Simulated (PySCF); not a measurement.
Gas-phase reaction: SiF₄ + 6 O + 2 SiH₃ + 2 F ⇌ 3 SiF₂(OH)₂

Method: PySCF energies plus ideal-gas RRHO corrections (1 bar). † marks an energy on the PBE0/def2-TZVP geometry and frequencies; other levels use their own. CCSD(T) freezes the core. 6-31G* has spherical d functions here. Open shells (unrestricted): O (multiplicity 3, electronic degeneracy 9), SiH₃ (multiplicity 2), F (multiplicity 2, electronic degeneracy 6); the rest are closed-shell singlets. Spin-orbit splitting is ignored; it lowers the true energy and changes the entropy of O, F. No R ln 2 is added for the mirror-image form of SiF₂(OH)₂. SiF₂(OH)₂: computed as isolated molecules; such fragments, hydroxides, amides, oligomers or adducts are transient or little studied in the gas. CCSD(T) isn't extrapolated to the basis-set limit; its ΔH°(298 K) is -4314.6 kJ in def2-SVP and -4694.9 kJ in def2-TZVPP. The harmonic model lacks anharmonicity and excited electronic states, which grow with temperature; levels with a mode under 35 cm⁻¹ are left out. Internal rotation in SiF₂(OH)₂ is treated as a harmonic vibration of one conformer, which makes the entropy rough.

ΔH° and ΔS° at 298 K: CCSD(T)/def2-SVP† -4315 kJ, -1034 J/K; HF/6-31G* -2968 kJ, -1025 J/K; PBE/def2-SVP -4808 kJ, -1024 J/K; PBE0/def2-QZVP† -4743 kJ, -1034 J/K; PBE0/def2-TZVP -4701 kJ, -1034 J/K.

Q: With the heat capacities included, give log10 K (1 bar) at 500, 600, 800, 1000, 2500 K from CCSD(T)/def2-SVP†, HF/6-31G*, PBE/def2-SVP, PBE0/def2-QZVP†, PBE0/def2-TZVP.

A: 
| T (K) | CCSD(T)/def2-SVP† | HF/6-31G* | PBE/def2-SVP | PBE0/def2-QZVP† | PBE0/def2-TZVP |
|---|---|---|---|---|---|
| 500 | 396.6 | 256.4 | 448.7 | 441.3 | 436.9 |
| 600 | 321.4 | 204.6 | 364.9 | 358.7 | 355.0 |
| 800 | 227.4 | 140.0 | 260.2 | 255.4 | 252.7 |
| 1000 | 171.1 | 101.2 | 197.4 | 193.4 | 191.2 |
| 2500 | 35.9 | 8.2 | 46.9 | 44.9 | 44.0 |
